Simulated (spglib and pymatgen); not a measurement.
## Ca5(AlSb3)2 in Pbam

Space group Pbam (No. 55); a = 12.116 Å, b = 14.109 Å, c = 4.483 Å, α = 90.00°, β = 90.00°, γ = 90.00°

```csv
atom,site,symmetry,x,y,z
Ca,4h,..m,0.4073,0.2478,0.5000
Ca,4h,..m,0.1742,0.0129,0.5000
Ca,2d,..2/m,0.0000,0.5000,0.5000
Al,4g,..m,0.1684,0.2112,0.0000
Sb,4g,..m,0.3428,0.0941,0.0000
Sb,4h,..m,0.1605,0.3205,0.5000
Sb,4g,..m,0.4762,0.4005,0.0000
```

Decompose the zone-centre vibrations into irreducible representations and say which are IR or Raman active.

Point group mmm, 26 atoms in the primitive cell, 78 modes. Γ = 12Ag + 12B1g + 6B2g + 6B3g + 7Au + 7B1u + 14B2u + 14B3u. Acoustic: B1u + B2u + B3u. IR active: 6B1u + 13B2u + 13B3u. Raman active: 12Ag + 12B1g + 6B2g + 6B3g. Silent: 7Au. (Labels as in phonopy's character tables, standard setting.)

Structure: Materials Project mp-8439, relaxed with DFT. By spglib and pymatgen, symprec 0.01 Å.
